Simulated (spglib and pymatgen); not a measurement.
Space group P-6m2 (No. 187); a = 7.178 Å, b = 7.178 Å, c = 3.887 Å, α = 90.00°, β = 90.00°, γ = 120.00°

```tsv
atom	site	symmetry	x	y	z
La	1a	-6m2	0.0000	0.0000	0.0000
Ge	1e	-6m2	0.6667	0.3333	0.0000
Ge	3k	mm2	0.2001	0.4002	0.5000
Rh	3j	mm2	0.0659	0.5329	0.0000
Rh	3k	mm2	0.4026	0.2013	0.5000
```

In the conventional cell, repeated periodically, the La atom at (0.0000, 0.0000, 0.0000) of the first cell is removed; no atom relaxes.

Task: Which space group has the crystal after this change?

Result: Hexagonal, point group -6m2 (order 12, from 12), Pearson symbol hP10. Geometry alone; nothing is said of energy. Sites in one of the equivalent settings:

Space group P-6m2 (No. 187); a = 7.1778 Å, b = 7.1778 Å, c = 3.8872 Å, α = 90.00°, β = 90.00°, γ = 120.00°

```tsv
atom	site	symmetry	x	y	z
Ge	1e	-6m2	0.6667	0.3333	0.0000
Ge	3k	mm2	0.2001	0.4002	0.5000
Rh	3j	mm2	0.0659	0.5329	0.0000
Rh	3k	mm2	0.4026	0.2013	0.5000
```

Coordinates from mp-1095552 of the Materials Project (computed, not measured). By spglib and pymatgen, symprec 0.01 Å.
